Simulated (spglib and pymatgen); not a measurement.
## BaGdFe2O5 in P4/mmm

Space group P4/mmm (No. 123); a = 3.9956 Å, b = 3.9956 Å, c = 7.6292 Å, α = 90.00°, β = 90.00°, γ = 90.00°

```json
[
 {"atom": "Ba", "site": "1a", "symmetry": "4/mmm", "x": "0.0000", "y": "0.0000", "z": "0.0000"},
 {"atom": "Gd", "site": "1b", "symmetry": "4/mmm", "x": "0.0000", "y": "0.0000", "z": "0.5000"},
 {"atom": "Fe", "site": "2h", "symmetry": "4mm", "x": "0.5000", "y": "0.5000", "z": "0.2668"},
 {"atom": "O", "site": "4i", "symmetry": "2mm.", "x": "0.0000", "y": "0.5000", "z": "0.3099"},
 {"atom": "O", "site": "1c", "symmetry": "4/mmm", "x": "0.5000", "y": "0.5000", "z": "0.0000"}
]
```

Q: Decompose the zone-centre vibrations into irreducible representations and say which are IR or Raman active.

A: Point group 4/mmm, 9 atoms in the primitive cell, 27 modes. Γ = 2A1g + B1g + 3Eg + 5A2u + B2u + 6Eu. Acoustic: A2u + Eu. IR active: 4A2u + 5Eu. Raman active: 2A1g + B1g + 3Eg. Silent: B2u. (Labels as in phonopy's character tables, standard setting.)

Q: State what symmetry allows for the dielectric, piezoelectric and elastic tensors.

A: 
| Item | Value |
|---|---|
| Point group | 4/mmm |
| Centre of inversion | yes |
| Chiral (Sohncke) group | no |
| Spontaneous polarisation | forbidden |
| Dielectric tensor | 2 independent; non-zero ε11, ε22, ε33 |
| Piezoelectric tensor | all zero |
| Elastic tensor | 6 independent; non-zero C11, C12, C13, C22, C23, C33, C44, C55, C66 |

(Cartesian frame: a along x, b in the xy plane; Voigt indices.)

Structure: Materials Project mp-20989, relaxed with DFT. Analysis: spglib and pymatgen, 0.01 Å.
